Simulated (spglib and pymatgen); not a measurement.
## SiI4: a form to analyse

Here is the system:

```
CELL_PARAMETERS angstrom
     12.27229     0.00000     0.00000
      0.00000    12.27229     0.00000
      0.00000     0.00000    12.27229
ATOMIC_POSITIONS crystal
  Si 0.36877 0.63123 0.13123
  Si 0.63123 0.36877 0.86877
  Si 0.13123 0.36877 0.63123
  Si 0.86877 0.63123 0.36877
  Si 0.86877 0.86877 0.86877
  Si 0.13123 0.13123 0.13123
  Si 0.63123 0.13123 0.36877
  Si 0.36877 0.86877 0.63123
  I  0.99075 0.74586 0.47659
  I  0.00925 0.25414 0.52341
  I  0.50925 0.25414 0.97659
  I  0.49075 0.74586 0.02341
  I  0.49075 0.75414 0.52341
  I  0.50925 0.24586 0.47659
  I  0.00925 0.24586 0.02341
  I  0.99075 0.75414 0.97659
  I  0.47659 0.99075 0.74586
  I  0.52341 0.00925 0.25414
  I  0.97659 0.50925 0.25414
  I  0.02341 0.49075 0.74586
  I  0.52341 0.49075 0.75414
  I  0.47659 0.50925 0.24586
  I  0.02341 0.00925 0.24586
  I  0.97659 0.99075 0.75414
  I  0.74586 0.47659 0.99075
  I  0.25414 0.52341 0.00925
  I  0.25414 0.97659 0.50925
  I  0.74586 0.02341 0.49075
  I  0.75414 0.52341 0.49075
  I  0.24586 0.47659 0.50925
  I  0.24586 0.02341 0.00925
  I  0.75414 0.97659 0.99075
  I  0.74586 0.24586 0.25414
  I  0.25414 0.75414 0.74586
  I  0.75414 0.75414 0.75414
  I  0.24586 0.24586 0.24586
  I  0.24586 0.25414 0.74586
  I  0.75414 0.74586 0.25414
  I  0.25414 0.74586 0.24586
  I  0.74586 0.25414 0.75414
```

Task: What is the symmetry of this crystal? Give space group, standard cell and sites.

Result: Cubic, point group m-3, Pearson symbol cP40; the primitive cell holds 40 atoms. Sites, in one of the equivalent choices of origin:

Space group Pa-3 (No. 205); a = b = c = 12.2723 Å, α = β = γ = 90.00°

```csv
atom,site,symmetry,x,y,z
Si,8c,.3.,0.1312,0.1312,0.1312
I,24d,1,0.0093,0.2459,0.0234
I,8c,.3.,0.2459,0.2459,0.2459
```

Coordinates from mp-635441 of the Materials Project (computed, not measured). Analysis: spglib and pymatgen, 0.01 Å.
